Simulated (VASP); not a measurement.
## Lattice of KCo2As2, functional by functional

Aim: relax KCo2As2 at several levels of theory and compare the cells. The starting structure is a computed structure from the Materials Project. The first relaxation on each setting starts from this cell expanded by 3 % in volume.

Calculated with VASP 6.6.1; Kohn-Sham DFT with plane waves and PAW; PBEsol, LDA, PBE and PBEsol + D3(BJ).

## 1. Starting point

Symmetry: I4/mmm, No. 139, tetragonal system. Conventional cell: a = 3.740 Å, b = 3.740 Å, c = 13.640 Å, α = 90.00°, β = 90.00°, γ = 90.00°. Nearest to As lie 4 Co at 2.29 Å and 4 K at 3.37 Å. Nearest to Co lie 4 As at 2.29 Å. K has 8 As at 3.37 Å and 4 K at 3.74 Å nearest. Farther neighbours are not listed.

As a file:

```xyz
5
Lattice="-1.8700 1.8700 6.8199 1.8700 -1.8700 6.8199 1.8700 1.8700 -6.8199" Properties=species:S:1:pos:R:3 pbc="T T T"
As    0.0000    0.0000    8.9129
As    0.0000    0.0000    4.7269
Co    1.8700    0.0000    3.4100
Co    0.0000    1.8700    3.4100
K     0.0000    0.0000    0.0000
```

## 2. Relaxation with PBEsol

PBEsol restores the gradient expansion of exchange and is tuned for the cells of solids. This run starts from the cell of an earlier relaxation, which isn't shown and was stopped at its time limit.

Contents of INCAR:

```
SYSTEM = KCo2As2
PREC = Accurate
ENCUT = 450
EDIFF = 1E-06
NELM = 100
ISMEAR = 1
SIGMA = 0.15
LREAL = .FALSE.
ALGO = Normal
GGA = PS
NBANDS = 30
ISPIN = 2
MAGMOM = 0 0 2 2 0
LASPH = .TRUE.
LMAXMIX = 4
LORBIT = 11
LWAVE = .FALSE.
LCHARG = .FALSE.
KPAR = 8
IBRION = 2
NSW = 50
ISIF = 3
EDIFFG = -0.006
```

Contents of POSCAR:

```
KCo2As2
1.0
   -1.8563620844      1.8563620844      6.7899936931
    1.8563620844     -1.8563620844      6.7899936931
    1.8563620844      1.8563620844     -6.7899936931
As Co K
2 2 1
Direct
    0.6522341028      0.6522341028      0.0000000000
    0.3477658972      0.3477658972      0.0000000000
    0.2500000000      0.7500000000      0.5000000000
    0.7500000000      0.2500000000      0.5000000000
    0.0000000000      0.0000000000      0.0000000000
```

Contents of KPOINTS:

```
Automatic mesh
0
Gamma
12 12 12
0 0 0
```

Potentials, in the order of the species: As, Co and K_sv (PBE family, release 64).

The run is started by

```bash
$ mpirun -np 8 vasp_std
```

The program printed:

```text
[banner, memory and clock lines left out]
running    8 mpi-ranks, on    1 nodes
 distrk:  each k-point on    1 cores,    8 groups
 distr:  one band on    1 cores,    1 groups

 POSCAR found type information on POSCAR AsCoK
 POSCAR found :  3 types and       5 ions
|                                                                             |
|           W    W    AA    RRRRR   N    N  II  N    N   GGGG   !!!           |
|           W    W   A  A   R    R  NN   N  II  NN   N  G    G  !!!           |
|           W    W  A    A  R    R  N N  N  II  N N  N  G       !!!           |
|           W WW W  AAAAAA  RRRRR   N  N N  II  N  N N  G  GGG   !            |
|           WW  WW  A    A  R   R   N   NN  II  N   NN  G    G                |
|           W    W  A    A  R    R  N    N  II  N    N   GGGG   !!!           |
|                                                                             |
|     For optimal performance we recommend to set                             |
|       NCORE = 2 up to number-of-cores-per-socket                            |
|     NCORE specifies how many cores store one orbital (NPAR=cpu/NCORE).      |
|     This setting can greatly improve the performance of VASP for DFT.       |
|     The default, NCORE=1 might be grossly inefficient on modern             |
|     multi-core architectures or massively parallel machines. Do your        |
|     Unfortunately you need to use the default for GW and RPA                |
|     calculations (for HF NCORE is supported but not extensively tested      |
|     yet).                                                                   |
|                                                                             |

|                                                                             |
|               ----> ADVICE to this user running VASP <----                  |
|                                                                             |
|     You enforced a specific xc type in the INCAR file but a different       |
|     [... a line on the potential file left out ...]
|     I HOPE YOU KNOW WHAT YOU ARE DOING!                                     |
|                                                                             |

 LDA part: xc-table for (Slater+PW92), standard interpolation
 POSCAR, INCAR and KPOINTS ok, starting setup
 FFT: planning ... GRIDC
 FFT: planning ... GRID_SOFT
 FFT: planning ... GRID
 WAVECAR not read
 entering main loop
       N       E                     dE             d eps       ncg     rms          rms(c)
DAV:   1     0.250271887944E+03    0.25027E+03   -0.14298E+04 19560   0.111E+03
DAV:   2    -0.121015892504E+02   -0.26237E+03   -0.24714E+03 20010   0.286E+02
DAV:   3    -0.308057633282E+02   -0.18704E+02   -0.18278E+02 23788   0.875E+01
DAV:   4    -0.314270373744E+02   -0.62127E+00   -0.61794E+00 32748   0.143E+01
DAV:   5    -0.314430907058E+02   -0.16053E-01   -0.16048E-01 26302   0.181E+00    0.200E+01
DAV:   6    -0.411570824801E+02   -0.97140E+01   -0.54405E+01 24196   0.101E+02    0.311E+01
DAV:   7    -0.286292449542E+02    0.12528E+02   -0.28153E+01 25262   0.742E+01    0.495E+00
DAV:   8    -0.289133027188E+02   -0.28406E+00   -0.27104E+00 27372   0.944E+00    0.347E+00
DAV:   9    -0.288813906306E+02    0.31912E-01   -0.37132E-01 28314   0.665E+00    0.156E+00
DAV:  10    -0.288909545218E+02   -0.95639E-02   -0.52953E-02 27294   0.175E+00    0.749E-01
DAV:  11    -0.288900543310E+02    0.90019E-03   -0.60345E-03 29256   0.582E-01    0.284E-01
DAV:  12    -0.288905589967E+02   -0.50467E-03   -0.17032E-03 25000   0.339E-01    0.151E-01
DAV:  13    -0.288905833034E+02   -0.24307E-04   -0.18698E-04 28694   0.114E-01    0.652E-02
DAV:  14    -0.288905816308E+02    0.16726E-05   -0.46046E-05 29576   0.521E-02    0.299E-02
DAV:  15    -0.288905857535E+02   -0.41228E-05   -0.75545E-06 25978   0.211E-02    0.858E-03
DAV:  16    -0.288905867189E+02   -0.96536E-06   -0.14510E-06 19806   0.854E-03
   1 F= -.28890587E+02 E0= -.28890906E+02  d E =-.288906E+02  mag=    -0.0002
[... from here on, the cycles between the ionic steps are left out ...]
   2 F= -.28890755E+02 E0= -.28891088E+02  d E =-.168345E-03  mag=     0.0000
   3 F= -.28890952E+02 E0= -.28891324E+02  d E =-.365631E-03  mag=     0.0000
   4 F= -.28891039E+02 E0= -.28891415E+02  d E =-.869394E-04  mag=    -0.0000
   5 F= -.28891080E+02 E0= -.28891463E+02  d E =-.127211E-03  mag=     0.0000
   6 F= -.28891079E+02 E0= -.28891463E+02  d E =-.127114E-03  mag=    -0.0000
   7 F= -.28891079E+02 E0= -.28891463E+02  d E =-.126350E-03  mag=     0.0000
   8 F= -.28891079E+02 E0= -.28891460E+02  d E =-.730388E-06  mag=    -0.0000
 ZBRENT: can't locate minimum, use default step
 trial-energy change:   -0.000001  1 .order   -0.000003   -0.000003   -0.000003
 step:   1.6361(harm=  2.1290)  dis= 0.00063  next Energy=   -28.891088 (dE=-0.896E-05)
 bond charge predicted
       N       E                     dE             d eps       ncg     rms          rms(c)
DAV:   1    -0.288911185213E+02   -0.39012E-04   -0.53988E-04 24882   0.229E-01    0.534E-02
DAV:   2    -0.288912285182E+02   -0.11000E-03   -0.69007E-04 25540   0.370E-01    0.975E-02
DAV:   3    -0.288910800432E+02    0.14847E-03   -0.33183E-04 24854   0.268E-01    0.111E-02
DAV:   4    -0.288910793375E+02    0.70570E-06   -0.15341E-05 22638   0.178E-02    0.858E-03
DAV:   5    -0.288910790207E+02    0.31681E-06   -0.12732E-06 18604   0.151E-02
   9 F= -.28891079E+02 E0= -.28891450E+02  d E =-.320444E-06  mag=    -0.0000
 curvature:  -0.91 expect dE=-0.214E-04 dE for cont linesearch -0.119E-05
 trial: gam= 0.00000 g(F)=  0.115E-05 g(S)=  0.223E-04 ort =-0.321E-05 (trialstep = 0.220E+00)
 search vector abs. value=  0.234E-04
 reached required accuracy - stopping structural energy minimisation
```

Run time: 15 min. Hardware: 8 MPI ranks of AMD EPYC 9R45, shared host; peak memory 7 GiB.

The logs omit lines about the potential files and the build; timing stands in the text.

OUTCAR, selected parts (step 2):

```text
ion  position               nearest neighbor table
   1  0.652  0.652  0.000-   3 2.28   4 2.28   3 2.28   4 2.28   5 3.34   5 3.34   5 3.34   5 3.34

  LATTYP: Found a body centered tetragonal cell.
 ALAT       =     3.7127241688
 C/A-ratio  =     3.6576882011

 Subroutine GETGRP returns: Found 16 space group operations
 (whereof 16 operations were pure point group operations)

The static configuration has the point symmetry D_4h.

 Found    163 irreducible k-points:

   k-points           NKPTS =    163   k-points in BZ     NKDIM =    163   number of bands    NBANDS=     30

   dimension x,y,z NGX =    50 NGY =   50 NGZ =   50
   dimension x,y,z NGXF=   100 NGYF=  100 NGZF=  100

   ENCUT  =  450.0 eV  33.07 Ry    5.75 a.u.  12.59 12.59 12.59*2*pi/ulx,y,z

   NELECT =      37.0000    total number of electrons

 k-points in reciprocal lattice and weights: Automatic mesh
   0.00000000  0.00000000  0.00000000       0.001
   0.08333333  0.00000000 -0.00000000       0.005
   0.16666667  0.00000000  0.00000000       0.005
   0.25000000  0.00000000  0.00000000       0.005
   0.33333333  0.00000000 -0.00000000       0.005
   0.41666667  0.00000000 -0.00000000       0.005
   0.50000000  0.00000000  0.00000000       0.002
   0.08333333  0.08333333 -0.00000000       0.005
   0.16666667  0.08333333 -0.00000000       0.009
[...]
-0.41666667 -0.41666667  0.41666667       0.001
   0.50000000  0.50000000  0.50000000       0.001

 average (electrostatic) potential at core
       1 -49.2003       2 -49.2003       3 -83.1787       4 -83.1787       5 -32.6575

 E-fermi :   5.2703

 spin component 1
 k-point     1 :       0.0000    0.0000    0.0000
  band No.  band energies     occupation
    ...
     15       3.8310      1.00000
     16       4.4202      1.00000
     17       4.8675      1.00049
     18       4.8675      1.00049
     19       5.0527      1.02981
     20       7.0670     -0.00000
     21       7.9480     -0.00000
     22       7.9480     -0.00000
     23       8.4704      0.00000
     24       8.5800      0.00000
    ...

 k-point     2 :       0.0833    0.0000   -0.0000
  band No.  band energies     occupation
    ...
     14       3.8227      1.00000
     15       3.8499      1.00000
     16       4.3823      1.00000
     17       4.6635      1.00000
     18       4.6846      1.00000
     19       5.2828      0.42967
     20       6.9950     -0.00000
     21       7.2399     -0.00000
     22       7.9174     -0.00000
     23       8.6478      0.00000
    ...

 k-point     3 :       0.1667    0.0000    0.0000
  band No.  band energies     occupation
    ...
     14       3.7732      1.00000
     15       3.8986      1.00000
     16       4.2699      1.00000
     17       4.3596      1.00000
     18       4.3983      1.00000
     19       5.6222     -0.00224
     20       6.3740     -0.00000
     21       6.9436     -0.00000
     22       7.8332     -0.00000
     23       8.9911      0.00000
    ...

 k-point     4 :       0.2500    0.0000    0.0000
  band No.  band energies     occupation
    ...
     14       3.6633      1.00000
     15       3.9308      1.00000
     16       4.0916      1.00000
     17       4.1248      1.00000
     18       4.1253      1.00000
     19       5.8440     -0.00000
     20       6.0050     -0.00000
     21       6.7481     -0.00000
     22       7.7126     -0.00000
     23       9.4043      0.00000
    ...

 k-point     5 :       0.3333    0.0000   -0.0000
  band No.  band energies     occupation
    ...
     14       3.5484      1.00000
     15       3.8381      1.00000
     16       3.8685      1.00000
     17       3.8751      1.00000
     18       3.9849      1.00000
     19       5.6325     -0.00168
     20       6.4081     -0.00000
     21       6.5116     -0.00000
     22       7.5707     -0.00000
     23       9.3338      0.00000
    ...

 k-point     6 :       0.4167    0.0000   -0.0000
  band No.  band energies     occupation
    ...
     14       3.4796      1.00000
     15       3.5377      1.00000
     16       3.6530      1.00000
     17       3.7713      1.00000
     18       3.8821      1.00000
     19       5.7066     -0.00015
     20       6.2370     -0.00000
     21       6.7807     -0.00000
     22       7.4127     -0.00000
     23       8.9890      0.00000
    ...

  Total        0.0296879      0.0296879      0.0233678      0.0000000      0.0000000      0.0000000
  in kB        0.5100537      0.5100537      0.4014714      0.0000000      0.0000000      0.0000000
  external PRESSURE =       0.4738596 kB  Pullay stress =       0.0000000 kB

  energy-cutoff  :      450.00
  volume of cell :       93.26
      direct lattice vectors                 reciprocal lattice vectors
    -1.858683229  1.858683229  6.748441226     0.000000000  0.269007646  0.074091184
     1.858683229 -1.858683229  6.748441226     0.269007646  0.000000000  0.074091184
     1.858683229  1.858683229 -6.748441226     0.269007646  0.269007646  0.000000000

 POSITION                                       TOTAL-FORCE (eV/Angst)
 -----------------------------------------------------------------------------------
      0.00000      0.00000      8.79742         0.000000      0.000000     -0.003447
      0.00000      0.00000      4.69946         0.000000      0.000000      0.003447
      1.85868      0.00000      3.37422        -0.000000     -0.000000     -0.000000
      0.00000      1.85868      3.37422        -0.000000     -0.000000     -0.000000
     -0.00000      0.00000      0.00000        -0.000000     -0.000000      0.000000
 -----------------------------------------------------------------------------------
    total drift:                               -0.000000      0.000000      0.000000

  FREE ENERGIE OF THE ION-ELECTRON SYSTEM (eV)
  ---------------------------------------------------
  free  energy   TOTEN  =       -28.8910790207 eV

  energy  without entropy=      -28.8921929223  energy(sigma->0) =      -28.89145032

 reached required accuracy - stopping structural energy minimisation

 total charge
# of ion       s       p       d       tot
------------------------------------------
    1        1.229   1.562   0.078   2.870
    2        1.229   1.562   0.078   2.870
    3        0.448   0.535   7.469   8.451
    4        0.448   0.535   7.469   8.451
    5        1.960   5.563   0.048   7.571
--------------------------------------------------
tot          5.315   9.757  15.142  30.213

 magnetization (x)
# of ion       s       p       d       tot
------------------------------------------
    1       -0.000  -0.000  -0.000  -0.000
    2       -0.000  -0.000  -0.000  -0.000
    3       -0.000  -0.000  -0.000  -0.000
    4       -0.000  -0.000  -0.000  -0.000
    5       -0.000   0.000   0.000   0.000
--------------------------------------------------
tot         -0.000  -0.000  -0.000  -0.000

[... 3 further parts left out ...]
```

CONTCAR:

```
KCo2As2
   1.00000000000000
    -1.8586832287391475    1.8586832287391475    6.7484412258408177
     1.8586832287391475   -1.8586832287391475    6.7484412258408177
     1.8586832287391475    1.8586832287391475   -6.7484412258408177
  As              Co              K
     2     2     1
Direct
     0.6518111066524334    0.6518111066524334    0.0000000000000000
     0.3481888933475666    0.3481888933475666    0.0000000000000000
     0.2500000000000000    0.7500000000000000    0.5000000000000000
     0.7500000000000000    0.2500000000000000    0.5000000000000000
     0.0000000000000000    0.0000000000000000    0.0000000000000000
```

Logs of long relaxations may skip ionic steps without a mark.

The moments of the start collapse, so the state is non-magnetic; other starts or orders were not tried. The PAW data sets were made with PBE, which is usual practice but a small mismatch for other functionals. The run keeps the 16 symmetry operations of its start, so it cannot find a distortion of lower symmetry.

With PBEsol the relaxed cell holds 18.651 Å³ an atom, -2.24 % against the starting cell, with a = 3.717 Å and c = 13.497 Å.

## 3. Relaxation with LDA

LDA, the lowest rung, knows the local density alone. This run starts from the cell of an earlier relaxation, which isn't shown and was stopped at its time limit.

Edit INCAR of step 2 so:

```diff
@@ -9,3 +9,3 @@
 ALGO = Normal
-GGA = PS
+GGA = CA
 NBANDS = 30
```

Contents of POSCAR:

```
KCo2As2
1.0
   -1.8367878081      1.8367878081      6.6788733669
    1.8367878081     -1.8367878081      6.6788733669
    1.8367878081      1.8367878081     -6.6788733669
As Co K
2 2 1
Direct
    0.6509031585      0.6509031585      0.0000000000
    0.3490968415      0.3490968415      0.0000000000
    0.2500000000      0.7500000000      0.5000000000
    0.7500000000      0.2500000000      0.5000000000
    0.0000000000      0.0000000000      0.0000000000
```

KPOINTS is that of step 2.

The projector-augmented-wave data sets are As, Co and K_sv (LDA family, release 64).

The run is started by

```bash
$ mpirun -np 8 vasp_std
```

The program printed:

```text
[banner, memory and clock lines left out]
running    8 mpi-ranks, on    1 nodes
[...]
[... a notice as in an earlier step ...]

 LDA part: xc-table for (Slater(with rela. corr.)+CA(PZ))
 , standard interpolation
 POSCAR, INCAR and KPOINTS ok, starting setup
[...]
entering main loop
       N       E                     dE             d eps       ncg     rms          rms(c)
DAV:   1     0.258797348560E+03    0.25880E+03   -0.14355E+04 19560   0.113E+03
DAV:   2    -0.118739052224E+02   -0.27067E+03   -0.25478E+03 19860   0.298E+02
DAV:   3    -0.320453858342E+02   -0.20171E+02   -0.19680E+02 23776   0.920E+01
DAV:   4    -0.327235314535E+02   -0.67815E+00   -0.67441E+00 32586   0.152E+01
[...]
DAV:  13    -0.306139016007E+02    0.37640E-04   -0.13256E-04 29868   0.942E-02    0.631E-02
DAV:  14    -0.306138987421E+02    0.28587E-05   -0.16520E-05 26440   0.211E-02    0.353E-02
DAV:  15    -0.306138994316E+02   -0.68953E-06   -0.15242E-06 20950   0.898E-03
   1 F= -.30613899E+02 E0= -.30613776E+02  d E =-.306139E+02  mag=    -0.0003
[... from here on, the cycles between the ionic steps are left out ...]
   2 F= -.30614454E+02 E0= -.30614325E+02  d E =-.554440E-03  mag=     0.0000
   3 F= -.30614533E+02 E0= -.30614405E+02  d E =-.633611E-03  mag=    -0.0000
   4 F= -.30614535E+02 E0= -.30614407E+02  d E =-.635911E-03  mag=    -0.0000
   5 F= -.30614536E+02 E0= -.30614407E+02  d E =-.636596E-03  mag=     0.0000
   6 F= -.30614535E+02 E0= -.30614405E+02  d E =-.635238E-03  mag=    -0.0000
   7 F= -.30614910E+02 E0= -.30614790E+02  d E =-.375799E-03  mag=     0.0000
   8 F= -.30615359E+02 E0= -.30615271E+02  d E =-.824202E-03  mag=     0.0000
   9 F= -.30615106E+02 E0= -.30615045E+02  d E =0.252636E-03  mag=     0.0000
  10 F= -.30615470E+02 E0= -.30615392E+02  d E =-.111493E-03  mag=     0.0000
[...]
reached required accuracy - stopping structural energy minimisation
```

It took 18 min on 8 MPI ranks; peak memory 5.8 GiB.

Parts of OUTCAR (step 3):

```text
  Total       -0.0033177     -0.0033177     -0.0152232      0.0000000      0.0000000      0.0000000
  in kB       -0.0594095     -0.0594095     -0.2725958      0.0000000      0.0000000      0.0000000
  external PRESSURE =      -0.1304716 kB  Pullay stress =       0.0000000 kB

 POSITION                                       TOTAL-FORCE (eV/Angst)
 -----------------------------------------------------------------------------------
      0.00000      0.00000      8.60515        -0.000000     -0.000000     -0.003777
      0.00000      0.00000      4.62366         0.000000      0.000000      0.003777
      1.83896     -0.00000      3.30720        -0.000000     -0.000000      0.000000
     -0.00000      1.83896      3.30720        -0.000000     -0.000000      0.000000
     -0.00000      0.00000      0.00000        -0.000000     -0.000000     -0.000000
 -----------------------------------------------------------------------------------
    total drift:                               -0.000000      0.000000      0.000000

  FREE ENERGIE OF THE ION-ELECTRON SYSTEM (eV)
  ---------------------------------------------------
  free  energy   TOTEN  =       -30.6154703643 eV

  energy  without entropy=      -30.6152350595  energy(sigma->0) =      -30.61539193

 magnetization (x)
# of ion       s       p       d       tot
------------------------------------------
    1       -0.000  -0.000   0.000  -0.000
    2       -0.000  -0.000   0.000  -0.000
    3        0.000   0.000   0.000   0.000
    4        0.000   0.000   0.000   0.000
    5       -0.000  -0.000  -0.000  -0.000
--------------------------------------------------
tot          0.000   0.000   0.000   0.000

[... 2 parts as in an earlier step ...]

[... 2 further parts left out ...]
[key lines of the parts left out:]
E-fermi :   5.6004
```

With LDA the relaxed cell holds 17.895 Å³ an atom, -6.20 % against the starting cell, with a = 3.678 Å and c = 13.229 Å. That is -4.05 % from PBEsol.

(Part 1 of 2 ends here.)

[Lines on the potential files, build, host, timing and source positions are cut from VASP's logs without a mark.]

[Logs are printed without paths, hosts, clocks, repeated set-up lines and the standing remarks that a program may print on its own settings, such as how far it seeks lower states.]

[Hosts, paths, dates, database ids (printed as entryN), source tags and the programs' standing remarks are cut or masked in the printed files.]
